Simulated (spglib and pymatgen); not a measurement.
Space group Cmcm (No. 63); a = 4.112 Å, b = 16.617 Å, c = 4.119 Å, α = 90.00°, β = 90.00°, γ = 90.00°

```json
[
 {"atom": "Tb", "site": "4c", "symmetry": "m2m", "x": "0.0000", "y": "0.1084", "z": "0.2500"},
 {"atom": "Ni", "site": "4c", "symmetry": "m2m", "x": "0.0000", "y": "0.3205", "z": "0.2500"},
 {"atom": "Ge", "site": "4c", "symmetry": "m2m", "x": "0.0000", "y": "0.4578", "z": "0.2500"},
 {"atom": "Ge", "site": "4c", "symmetry": "m2m", "x": "0.0000", "y": "0.7493", "z": "0.2500"}
]
```

Question: Do the factor-group analysis of the Γ-point phonons.

Answer: Point group mmm, 8 atoms in the primitive cell, 24 modes. Γ = 4Ag + 4B1g + 4B3g + 4B1u + 4B2u + 4B3u. Acoustic: B1u + B2u + B3u. IR active: 3B1u + 3B2u + 3B3u. Raman active: 4Ag + 4B1g + 4B3g. Silent: none. (Labels as in phonopy's character tables, standard setting.)

Structure: Materials Project mp-4288, relaxed with DFT. Worked out with spglib and pymatgen to 0.01 Å.
